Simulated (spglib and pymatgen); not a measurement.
## CsCrCoF$_{6}$: one structure

```yaml
crystal:
  lattice:
    - [-3.71582, 3.72222, 5.34084]
    - [3.71582, -3.72222, 5.34084]
    - [3.71582, 3.72222, -5.34084]
  atoms:
    - { symbol: Cs, position: [0.37118, 0.12118, 0.25000] }
    - { symbol: Cs, position: [0.62882, 0.87882, 0.75000] }
    - { symbol: Cr, position: [0.00000, 0.50000, 0.50000] }
    - { symbol: Cr, position: [0.50000, 0.50000, 0.00000] }
    - { symbol: Co, position: [0.00000, 0.50000, 0.00000] }
    - { symbol: Co, position: [0.00000, 0.00000, 0.50000] }
    - { symbol: F, position: [0.31115, 0.56115, 0.75000] }
    - { symbol: F, position: [0.68885, 0.43885, 0.25000] }
    - { symbol: F, position: [0.92757, 0.17757, 0.75000] }
    - { symbol: F, position: [0.07243, 0.82243, 0.25000] }
    - { symbol: F, position: [0.32860, 0.19169, 0.76353] }
    - { symbol: F, position: [0.67140, 0.80831, 0.23647] }
    - { symbol: F, position: [0.92816, 0.56507, 0.73647] }
    - { symbol: F, position: [0.07184, 0.43493, 0.26353] }
    - { symbol: F, position: [0.67140, 0.43493, 0.86309] }
    - { symbol: F, position: [0.32860, 0.56507, 0.13691] }
    - { symbol: F, position: [0.07184, 0.80831, 0.63691] }
    - { symbol: F, position: [0.92816, 0.19169, 0.36309] }
```

Q: Give the reciprocal lattice vectors (with 2π) and the volume of the Brillouin zone.

A: rows in 1/Å:
```
0.0000  0.8440  0.5882
0.8455  0.0000  0.5882
0.8455  0.8440  0.0000
```

Zone volume 0.8395 Å⁻³.

Q: How many irreducible k-points remain of a Γ-centred 6×6×6 mesh, with time reversal?

A: 46 of 216.

Q: Give a standard band path and its points in this reciprocal basis.

A: One answer among several that fit: the path of Hinuma et al. (seekpath, lattice type oI1): Γ–X, X–F_2, Σ_0–Γ, Γ–Y_0, U_0–X, Γ–R, R–W, W–S, S–Γ, Γ–T, T–W.

| point | k1 | k2 | k3 |
|---|---|---|---|
| Γ | 0.0000 | 0.0000 | 0.0000 |
| X | 0.5000 | 0.5000 | -0.5000 |
| F_2 | 0.3710 | 0.6290 | -0.3710 |
| Σ_0 | -0.3710 | 0.3710 | 0.3710 |
| Y_0 | 0.3714 | -0.3714 | 0.3714 |
| U_0 | 0.6286 | 0.3714 | -0.3714 |
| R | 0.0000 | 0.5000 | 0.0000 |
| W | 0.2500 | 0.2500 | 0.2500 |
| S | 0.5000 | 0.0000 | 0.0000 |
| T | 0.0000 | 0.0000 | 0.5000 |

Structure: Materials Project mp-1225975, relaxed with DFT. Worked out with spglib and pymatgen to 0.01 Å.
